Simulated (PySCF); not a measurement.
Job for PySCF: R-HF/3-21G on C4H8 (SMILES C=CCC), a point of a torsion scan.

```python
from pyscf import gto, scf, dft, mp
from pyscf.data.elements import chemcore

mol = gto.M(
    atom='''
    C     0.67032145    1.65779398   -1.13093434
    C     0.69950886    0.51492450   -0.47147191
    C    -0.08338129    0.25363165    0.78099172
    C    -1.53770345   -0.08917770    0.44983711
    H     0.11469962    2.50670423   -0.76590653
    H     1.21206658    1.80414418   -2.04983567
    H     1.25917933   -0.32286317   -0.86644128
    H     0.36647377   -0.56920595    1.33875319
    H    -0.06996382    1.14392243    1.41434266
    H    -2.10039001   -0.27902206    1.36111766
    H    -1.58649590   -0.97661137   -0.17783371
    H    -2.00567967    0.73374804   -0.08471324
    ''',
    basis='3-21g',
    charge=0, spin=0, verbose=3, max_memory=1800)
mf = scf.RHF(mol)
mf.conv_tol = 1e-8
mf.max_cycle = 100
mf.kernel()
if not mf.converged:
    mf = mf.newton().run(mf.mo_coeff, mf.mo_occ)
```

The log:

```
converged SCF energy = -155.240648251365
```

The run converged.

Cost: around 0.18 core-seconds (rough).
